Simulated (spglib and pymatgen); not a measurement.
Eu(SiNi)2: a form to analyse

```cif
data_Eu2Ni4Si4
_chemical_formula_sum 'Eu2 Si4 Ni4'
_space_group_name_H-M_alt 'I4/mmm'
_space_group_IT_number 139
_space_group_name_Hall '-I 4 2'
_cell_length_a 4.01146
_cell_length_b 4.01146
_cell_length_c 9.72453
_cell_angle_alpha 90.000
_cell_angle_beta 90.000
_cell_angle_gamma 90.000
loop_
_atom_site_label
_atom_site_type_symbol
_atom_site_symmetry_multiplicity
_atom_site_Wyckoff_symbol
_atom_site_fract_x
_atom_site_fract_y
_atom_site_fract_z
_atom_site_occupancy
Eu1 Eu 2 a 0.00000 0.00000 0.00000 1
Si1 Si 4 e 0.00000 0.00000 0.36675 1
Ni1 Ni 4 d 0.00000 0.50000 0.25000 1
```

Task: Compute the powder pattern for Ag Kα radiation (λ = 0.560885 Å).

Result: Simulated powder pattern, Ag Kα, λ = 0.560885 Å (kinematic, ideal powder, no thermal factors, no anomalous dispersion; the 30 strongest lines at most, above 1 %, up to 2θ = 30°):

| 2θ (°) | d (Å) | I/Imax (%) | hkl |
|---|---|---|---|
| 8.67 | 3.708 | 45 | (101) |
| 11.35 | 2.837 | 5.9 | (110) |
| 12.77 | 2.521 | 55 | (103) |
| 13.15 | 2.450 | 100 | (112) |
| 13.25 | 2.431 | 16 | (004) |
| 16.07 | 2.006 | 43 | (200) |
| 18.29 | 1.764 | 14 | (211) |
| 18.44 | 1.750 | 17 | (105) |
| 20.58 | 1.570 | 30 | (213) |
| 20.89 | 1.547 | 18 | (204) |
| 22.81 | 1.418 | 15 | (220) |
| 22.99 | 1.407 | 23 | (116) |
| 24.44 | 1.325 | 3.0 | (301) |
| 24.56 | 1.319 | 15 | (215) |
| 24.67 | 1.313 | 2.3 | (107) |
| 25.54 | 1.269 | 1.5 | (310) |
| 26.23 | 1.236 | 7.1 | (303) |
| 26.41 | 1.227 | 25 | (312) |
| 26.47 | 1.225 | 8.4 | (224) |
| 26.68 | 1.216 | 4.5 | (008) |
| 29.39 | 1.105 | 3.4 | (321) |
| 29.49 | 1.102 | 4.0 | (305) |
| 29.59 | 1.098 | 2.6 | (217) |

Structure: Materials Project mp-4768, relaxed with DFT. By spglib and pymatgen, symprec 0.01 Å.
